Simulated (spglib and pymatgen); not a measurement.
Simulated powder pattern, Cu Kα, λ = 1.54184 Å (kinematic, ideal powder, no thermal factors, no anomalous dispersion; the 14 strongest lines at most, above 1 %, up to 2θ = 90°):

```
2θ (°)  I/Imax (%)
------  ----------
25.12          100
25.15           50
32.60           44
32.60           51
32.66           48
38.79           29
38.81           32
38.84           27
46.77           20
46.79           19
46.85           21
49.24           27
53.81           20
66.33           15
```

Task: Pick the candidate that matches the pattern.
(A) CsPrS2, P6₃/mmc (No. 194), a = b = 4.2636 Å, c = 16.2238 Å, α = β = 90.00°, γ = 120.00°
(B) NaPrS2, R-3m, hexagonal axes (No. 166), a = b = 4.1560 Å, c = 19.9792 Å, α = β = 90.00°, γ = 120.00°
(C) PrSF, P4/nmm, origin choice 1 (No. 129), a = b = 3.9813 Å, c = 6.9619 Å, α = β = γ = 90.00°
(D) Pr2EuS4, I-42d (No. 122), a = b = 8.6870 Å, c = 8.6690 Å, α = β = γ = 90.00°

Result: D, Pr2EuS4, I-42d (No. 122), a = b = 8.6870 Å, c = 8.6690 Å, α = β = γ = 90.00°

Other candidates: CsPrS2, DFT-relaxed, Materials Project mp-9037; NaPrS2, DFT-relaxed, Materials Project mp-1220912; PrSF, DFT-relaxed, Materials Project mp-3992.

Coordinates from mp-34309 of the Materials Project (computed, not measured). (spglib and pymatgen; tolerance 0.01 Å.)
